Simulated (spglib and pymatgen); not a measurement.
Space group I4mm (No. 107); a = b = 5.3367 Å, c = 7.7566 Å, α = β = γ = 90.00°

| atom | site | symmetry | x | y | z |
|---|---|---|---|---|---|
| Sr | 4b | 2mm. | 0.0000 | 0.5000 | 0.2494 |
| H | 8c | ..m | 0.2785 | 0.2785 | 0.4943 |
| H | 2a | 4mm | 0.0000 | 0.0000 | 0.2395 |
| Rh | 2a | 4mm | 0.0000 | 0.0000 | 0.0077 |

Q: Generate every atomic position in the conventional cell.

A: 16 atoms, in fractional coordinates:

```
atom       x       y       z
----  ------  ------  ------
Sr    0.0000  0.5000  0.2494
Sr    0.0000  0.5000  0.7494
Sr    0.5000  0.0000  0.2494
Sr    0.5000  0.0000  0.7494
H     0.2215  0.2215  0.9943
H     0.2215  0.7785  0.9943
H     0.2785  0.2785  0.4943
H     0.2785  0.7215  0.4943
H     0.7215  0.2785  0.4943
H     0.7215  0.7215  0.4943
H     0.7785  0.2215  0.9943
H     0.7785  0.7785  0.9943
H     0.0000  0.0000  0.2395
H     0.5000  0.5000  0.7395
Rh    0.0000  0.0000  0.0077
Rh    0.5000  0.5000  0.5077
```

Structure: Materials Project mp-35152, relaxed with DFT. Analysis: spglib and pymatgen, 0.01 Å.
